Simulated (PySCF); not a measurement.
Gas-phase reaction: Li₂ + Cl₂ → 2 LiCl

Method: PySCF energies plus ideal-gas RRHO corrections (1 bar). Table values come from the NASA 1993 polynomials. After a fit of one offset per element over all species, the range-separated, M06-2X, PBE0/def2-QZVP and CCSD(T)/def2-TZVPP enthalpies, where run, lie to one side of the table for Li₂ (-29 kJ/mol): a fault of the table's entry, another state or a shared error of the levels is possible; this was not checked at source. † marks an energy on the PBE0/def2-TZVP geometry and frequencies; other levels use their own. MP2 freezes the core. All species are closed-shell singlets. For Li the outer core is correlated in a valence basis, which is rough. MP2 isn't extrapolated to the basis-set limit. The table's entry may be an old estimate for Li₂ (not checked at source).

PBE0/def2-TZVP gives ΔH°(298 K) = -568.7 kJ.

**Question.** What does MP2/def2-TZVPP† give, and where does the table lie?

**Answer.** MP2/def2-TZVPP†: -608.5 kJ. Table: -607.3 kJ.
